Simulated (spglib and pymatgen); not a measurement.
# Mg6Ni16Ge7: one structure

Mg6Ni16Ge7: cubic, a = 11.4330 Å, b = 11.4330 Å, c = 11.4330 Å, α = 90.00°, β = 90.00°, γ = 90.00°.

### Question
Give the spacings of the planes (1 3 -2) and (130) and the angle between them.

### Answer
d(1 3 -2) = 3.056 Å, d(130) = 3.615 Å, angle between normals 32.3°; both lie in the zone [3 -1 0].

### Question
Compute d for (3 -1 1) and (113) and their interplanar angle.

### Answer
d(3 -1 1) = 3.447 Å, d(113) = 3.447 Å, angle between normals 63.0°; both lie in the zone [-1 -2 1].

### Question
Give the spacings of the planes (-1 1 2) and (203) and the angle between them.

### Answer
d(-1 1 2) = 4.668 Å, d(203) = 3.171 Å, angle between normals 63.1°; both lie in the zone [3 7 -2].

Coordinates from mp-21725 of the Materials Project (computed, not measured). By spglib and pymatgen, symprec 0.01 Å.
